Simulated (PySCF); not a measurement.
Gas-phase reaction: VOF3 + 2 F → VF5 + O

Method: PySCF energies (xtb for GFN2) plus ideal-gas RRHO corrections (1 bar). † marks an energy on the PBE0/def2-TZVP geometry and frequencies; other levels use their own. MP2 and CCSD(T) freeze the core. Open shells (unrestricted): F (multiplicity 2, electronic degeneracy 6), O (multiplicity 3, electronic degeneracy 9); the rest are closed-shell singlets. GFN2 has no spin-polarisation term. Spin-orbit splitting is ignored; it lowers the true energy and changes the entropy of F, O. MP2 isn't extrapolated to the basis-set limit; its ΔH°(298 K) is -33.5 kJ in def2-SVP and -57.8 kJ in def2-TZVPP. CCSD(T) isn't extrapolated to the basis-set limit; its ΔH°(298 K) is -81.1 kJ in def2-SVP and -122.9 kJ in def2-TZVPP. The harmonic model lacks anharmonicity and excited electronic states, which grow with temperature; levels with a mode under 35 cm⁻¹ are left out. Soft modes under 120 cm⁻¹ make the harmonic entropy rough for VF5. Warning, large T1 diagnostic: VF5, VOF3 (CCSD(T)/def2-TZVPP†).

```json
[
 {"level": "CCSD(T)/def2-TZVPP†", "ΔE electronic, kJ": "-125", "ΔH°(298 K), kJ": "-123", "ΔS°(298 K), J/K": "-138", "ΔG°(1800 K), kJ": "120"},
 {"level": "GFN2-xTB", "ΔE electronic, kJ": "-23", "ΔH°(298 K), kJ": "-22", "ΔS°(298 K), J/K": "-140", "ΔG°(1800 K), kJ": "223"},
 {"level": "HF/def2-TZVP†", "ΔE electronic, kJ": "-87", "ΔH°(298 K), kJ": "-85", "ΔS°(298 K), J/K": "-138", "ΔG°(1800 K), kJ": "157"},
 {"level": "MP2/def2-TZVPP†", "ΔE electronic, kJ": "-59", "ΔH°(298 K), kJ": "-58", "ΔS°(298 K), J/K": "-138", "ΔG°(1800 K), kJ": "185"},
 {"level": "PBE/def2-SVP", "ΔE electronic, kJ": "-205", "ΔH°(298 K), kJ": "-203", "ΔS°(298 K), J/K": "-137", "ΔG°(1800 K), kJ": "38"}
]
```
ΔH° is lowest at PBE/def2-SVP and highest at GFN2-xTB. No reference value is set beside these.
